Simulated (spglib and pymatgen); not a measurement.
## Ho(PRu)2: a form to analyse

An unreduced description of a crystal follows.

```
Ho(PRu)2
1.0
    2.29108    -4.52344    -2.20187
    1.39182     5.29608     0.75707
   -0.05729    -4.64860     2.99099
Ho P Ru
1 2 2
Direct
  0.79480   0.78551   0.19021
  0.41969   0.78551   0.81510
  0.16991   0.78551   0.56532
  0.04480   0.28551   0.94021
  0.54480   0.28551   0.44021
```

Q: Determine the space group and list the independent atoms.

A: Tetragonal, point group 4/mmm, Pearson symbol tI10; the primitive cell holds 5 atoms. Sites, in one of the equivalent choices of origin:

Space group I4/mmm (No. 139); a = b = 4.031 Å, c = 9.473 Å, α = β = γ = 90.00°

```
atom  site  symmetry       x       y       z
----  ----  --------  ------  ------  ------
Ho      2a     4/mmm  0.0000  0.0000  0.0000
P       4e       4mm  0.0000  0.0000  0.3751
Ru      4d      -4m2  0.0000  0.5000  0.2500
```

Structure: Materials Project mp-567458, relaxed with DFT. (spglib and pymatgen; tolerance 0.01 Å.)
